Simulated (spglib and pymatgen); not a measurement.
# NdAlNi: a form to analyse

```
NdAlNi
1.0
    7.00672     0.00000     0.00000
   -3.50336     6.06800     0.00000
    0.00000     0.00000     4.06256
Nd Al Ni
3 3 3
Direct
  0.00000   0.41992   0.50000
  0.41992   0.00000   0.50000
  0.58008   0.58008   0.50000
  0.00000   0.77429   0.00000
  0.77429   0.00000   0.00000
  0.22571   0.22571   0.00000
  0.33333   0.66667   0.00000
  0.66667   0.33333   0.00000
  0.00000   0.00000   0.50000
```

**Question.** Give the reciprocal lattice vectors (with 2π) and the volume of the Brillouin zone.

**Answer.** rows in 1/Å:
```
0.8967  0.5177  0.0000
0.0000  1.0355  0.0000
0.0000  0.0000  1.5466
```

Zone volume 1.436 Å⁻³.

**Question.** Reduce the Γ-centred 7×7×11 Monkhorst–Pack mesh by symmetry and time reversal: how many points are left?

**Answer.** 48 of 539.

The structure is the DFT-relaxed one (GGA, GGA+U or r2SCAN) of Materials Project entry mp-1078757. (spglib and pymatgen; tolerance 0.01 Å.)
